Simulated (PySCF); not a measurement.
Gas-phase reaction: 6 SiH + 3 H₂ ⇌ 2 c-Si₃H₆

Computed with PySCF (xtb for GFN2) and rigid-rotor harmonic-oscillator thermochemistry at 1 bar. † marks an energy on the PBE0/def2-TZVP geometry and frequencies; other levels use their own. 6-31G* has spherical d functions here. Open shells (unrestricted): SiH (multiplicity 2); the rest are closed-shell singlets. GFN2 has no spin-polarisation term. Spin-orbit splitting is ignored; it lowers the true energy and changes the entropy of SiH. c-Si₃H₆: computed as isolated molecules; such fragments, hydroxides, amides, oligomers or adducts are transient or little studied in the gas.

HF/def2-TZVP† gives ΔH°(298 K) = -1318 kJ.

Q: What do HF/6-31G*, PBE/def2-TZVP†, GFN2-xTB give?

A: HF/6-31G*: -1295 kJ; PBE/def2-TZVP†: -1751 kJ; GFN2-xTB: -1642 kJ. For scale, ΔH°(298 K) is -1318 kJ at this level, -1705 kJ at ωB97M-V/def2-TZVP†, and runs from -2052 to -1295 kJ over the 20 levels computed.
